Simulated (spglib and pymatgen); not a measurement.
```cif
data_MnRh
_chemical_formula_sum 'Mn1 Rh1'
_space_group_name_H-M_alt 'Pm-3m'
_space_group_IT_number 221
_space_group_name_Hall '-P 4 2 3'
_cell_length_a 3.02749
_cell_length_b 3.02749
_cell_length_c 3.02749
_cell_angle_alpha 90.000
_cell_angle_beta 90.000
_cell_angle_gamma 90.000
loop_
_atom_site_label
_atom_site_type_symbol
_atom_site_symmetry_multiplicity
_atom_site_Wyckoff_symbol
_atom_site_fract_x
_atom_site_fract_y
_atom_site_fract_z
_atom_site_occupancy
Mn1 Mn 1 a 0.00000 0.00000 0.00000 1
Rh1 Rh 1 b 0.50000 0.50000 0.50000 1
```

Question: How many optical modes are there at Γ, of which symmetry, and which show in IR and Raman spectra?

Answer: Point group m-3m, 2 atoms in the primitive cell, 6 modes. Γ = 2T1u. Acoustic: T1u. IR active: T1u. Raman active: none. Silent: none. (Labels as in phonopy's character tables, standard setting.)

The structure is the DFT-relaxed one (GGA, GGA+U or r2SCAN) of Materials Project entry mp-417. Worked out with spglib and pymatgen to 0.01 Å.
